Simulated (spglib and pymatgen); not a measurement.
Simulated powder pattern, Fe Kα, λ = 1.93735 Å (kinematic, ideal powder, no thermal factors, no anomalous dispersion; the 14 strongest lines at most, above 1 %, up to 2θ = 90°):

| 2θ (°) | I/Imax (%) |
|---|---|
| 27.29 | 57 |
| 30.36 | 100 |
| 30.56 | 65 |
| 30.58 | 43 |
| 38.78 | 96 |
| 41.27 | 27 |
| 41.45 | 34 |
| 48.05 | 68 |
| 48.09 | 63 |
| 50.19 | 44 |
| 50.30 | 21 |
| 50.36 | 24 |
| 55.75 | 23 |
| 56.26 | 33 |

### Question
To which candidate does the pattern belong?
A) LaS2, P2₁/c (No. 14), a = 8.2116 Å, b = 4.1438 Å, c = 8.2176 Å, α = γ = 90.00°, β = 90.06°
B) HgS, F-43m (No. 216), a = b = c = 5.9393 Å, α = β = γ = 90.00°
C) BeS, F-43m (No. 216), a = b = c = 4.8703 Å, α = β = γ = 90.00°
D) TiS2, C2/m (No. 12), a = 5.9357 Å, b = 3.4270 Å, c = 11.2459 Å, α = γ = 90.00°, β = 95.54°

### Answer
A, LaS2, P2₁/c (No. 14), a = 8.2116 Å, b = 4.1438 Å, c = 8.2176 Å, α = γ = 90.00°, β = 90.06°

Other candidates: BeS, DFT-relaxed, Materials Project mp-422; HgS, DFT-relaxed, Materials Project mp-1123; TiS2, DFT-relaxed, Materials Project mp-1062030.

Structure: Materials Project mp-1103658, relaxed with DFT. Analysis: spglib and pymatgen, 0.01 Å.
